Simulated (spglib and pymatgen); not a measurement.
KCrF3: tetragonal, a = 4.0936 Å, b = 4.0936 Å, c = 4.6006 Å, α = 90.00°, β = 90.00°, γ = 90.00°.

Give the spacings of the planes (132) and (-2 1 2) and the angle between them.

d(132) = 1.128 Å, d(-2 1 2) = 1.432 Å, angle between normals 66.3°; both lie in the zone [4 -6 7].

Compute d for (3 -1 0) and (032) and their interplanar angle.

d(3 -1 0) = 1.295 Å, d(032) = 1.174 Å, angle between normals 105.8°; both lie in the zone [-2 -6 9].

Compute d for (2 0 -1) and (1 2 -2) and their interplanar angle.

d(2 0 -1) = 1.870 Å, d(1 2 -2) = 1.432 Å, angle between normals 55.1°; both lie in the zone [234].

The structure is the DFT-relaxed one (GGA, GGA+U or r2SCAN) of Materials Project entry mp-566131. (spglib and pymatgen; tolerance 0.01 Å.)
